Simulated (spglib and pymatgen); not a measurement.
Space group I4/mmm (No. 139); a = 3.567 Å, b = 3.567 Å, c = 9.932 Å, α = 90.00°, β = 90.00°, γ = 90.00°

```csv
atom,site,symmetry,x,y,z
Nd,2a,4/mmm,0.0000,0.0000,0.0000
Co,4d,-4m2,0.0000,0.5000,0.2500
B,4e,4mm,0.0000,0.0000,0.3356
```

All B atoms are moved by 0.15 Å along [111], the rest is kept.

Question: Which space group has the crystal after this change?

Answer: Monoclinic, point group m (order 2, from 16), Pearson symbol mS10. Geometry alone; nothing is said of energy. Sites in one of the equivalent settings:

Space group Cm (No. 8); a = b = 5.044 Å, c = 5.570 Å, α = γ = 90.00°, β = 116.93°

```tsv
atom	site	symmetry	x	y	z
Nd	2a	m	0.0000	0.0000	0.0000
Co	4b	1	0.5000	0.2500	0.5000
B	2a	m	0.1644	0.5000	0.3557
B	2a	m	0.3356	0.0000	0.6982
```

Structure: Materials Project mp-5553, relaxed with DFT. Analysis: spglib and pymatgen, 0.01 Å.
